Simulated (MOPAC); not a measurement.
Energy landscape of Li₃, doublet: collinear Li-Li-Li surface. Scanned: first Li-Li distance and second Li-Li distance.

Calculation: PM7, unrestricted, heats of formation in MOPAC.

Energy in eV above the lowest grid point; x is the first Li-Li distance (Å), y the second Li-Li distance (Å).

| y \ x | 2.27 | 2.47 | 2.64 | 2.88 | 3.13 | 3.42 | 3.66 | 4.02 | 4.36 | 4.81 | 5.45 | 6.63 | 7.74 |
|---|---|---|---|---|---|---|---|---|---|---|---|---|---|
| 7.74 | 0.822 | 1.142 | 0.675 | 0.778 | 0.860 | 0.928 | 0.967 | 1.005 | 1.025 | 1.040 | 1.048 | 1.051 | 1.052 |
| 6.51 | 0.480 | 0.589 | 0.675 | 0.777 | 0.859 | 0.927 | 0.966 | 1.004 | 1.025 | 1.039 | 1.048 | 1.051 | 1.051 |
| 5.40 | 0.477 | 0.586 | 0.671 | 0.774 | 0.856 | 0.924 | 0.963 | 1.001 | 1.021 | 1.036 | 1.044 | 1.047 | 1.048 |
| 4.84 | 0.470 | 0.579 | 0.664 | 0.767 | 0.849 | 0.917 | 0.956 | 0.994 | 1.014 | 1.029 | 1.037 | 1.040 | 1.040 |
| 4.42 | 0.459 | 0.567 | 0.653 | 0.755 | 0.837 | 0.904 | 0.943 | 0.981 | 1.002 | 1.016 | 1.024 | 1.028 | 1.028 |
| 4.03 | 0.439 | 0.547 | 0.631 | 0.733 | 0.815 | 0.882 | 0.921 | 0.959 | 0.979 | 0.994 | 1.002 | 1.005 | 1.005 |
| 3.69 | 0.409 | 0.515 | 0.599 | 0.700 | 0.781 | 0.848 | 0.887 | 0.924 | 0.945 | 0.959 | 0.967 | 0.971 | 0.971 |
| 3.45 | 0.376 | 0.480 | 0.564 | 0.664 | 0.745 | 0.811 | 0.850 | 0.887 | 0.908 | 0.922 | 0.930 | 0.933 | 0.933 |
| 3.10 | 0.304 | 0.405 | 0.487 | 0.585 | 0.665 | 0.731 | 0.769 | 0.805 | 0.825 | 0.840 | 0.848 | 0.851 | 0.851 |
| 2.85 | 0.230 | 0.329 | 0.408 | 0.505 | 0.582 | 0.647 | 0.685 | 0.721 | 0.741 | 0.755 | 0.763 | 0.766 | 0.766 |
| 2.65 | 0.157 | 0.252 | 0.329 | 0.423 | 0.500 | 0.563 | 0.600 | 0.635 | 0.655 | 0.669 | 0.676 | 0.680 | 0.680 |
| 2.48 | 0.088 | 0.178 | 0.253 | 0.344 | 0.418 | 0.480 | 0.516 | 0.551 | 0.570 | 0.584 | 0.591 | 0.594 | 1.159 |
| 2.27 | 0.000 | 0.083 | 0.153 | 0.240 | 0.311 | 0.371 | 0.405 | 0.438 | 0.457 | 0.470 | 0.477 | 0.480 | 0.822 |

Points that lie below all their neighbours on the grid: x = 2.27, y = 2.27 on the edge of the grid (0.000 eV).
